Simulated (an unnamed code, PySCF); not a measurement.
Gas-phase reaction in SMILES: COB(C)C [methoxy(dimethyl)borane] → [CH2]OB(C)C + H atom (the C-H bond at the site shown breaks; other sites are not compared here)
Geometries: B3LYP-D3(BJ)/def2-TZVP minima from the unnamed code, one conformer each, not searched for the lowest. Frequencies are from the unnamed code or PySCF.

Property: bond dissociation energy (enthalpy at 298 K, with B3LYP-D3(BJ) rigid-rotor harmonic-oscillator terms), in kcal/mol. Cores are frozen in the correlated levels unless marked. Open shells are spin-unrestricted. Spin-orbit coupling is left out. Non-relativistic. CBS marks a two-point X^-3 extrapolation of the correlation energy; Hartree-Fock from the larger set.

```tsv
level	program	bond dissociation energy (kcal/mol)
PBE-D3(BJ)/def2-TZVPD	unnamed code + dftd3	___
revPBE-D3(BJ)/def2-TZVPD	unnamed code + dftd3	90.9
r2SCAN-D3(BJ)/def2-TZVPD	unnamed code + dftd3	___
B97M-V/def2-TZVPD	unnamed code	94.8
LC-wPBE-D3(BJ)/def2-TZVPD	unnamed code + dftd3	92.6
B2PLYP-D4/def2-TZVPD	unnamed code + dftd4	94.6
CCSD/cc-pVDZ	unnamed code	___
CCSD/cc-pVTZ	unnamed code	96.0
CCSD(T)/CBS(cc-pVTZ,cc-pVQZ)	unnamed code	___
```

Problem. Some entries are withheld; supply them.

Solution. 
- PBE-D3(BJ)/def2-TZVPD, bond dissociation energy (kcal/mol): 92.0
- r2SCAN-D3(BJ)/def2-TZVPD, bond dissociation energy (kcal/mol): 91.2
- CCSD/cc-pVDZ, bond dissociation energy (kcal/mol): 93.3
- CCSD(T)/CBS(cc-pVTZ,cc-pVQZ), bond dissociation energy (kcal/mol): 97.7
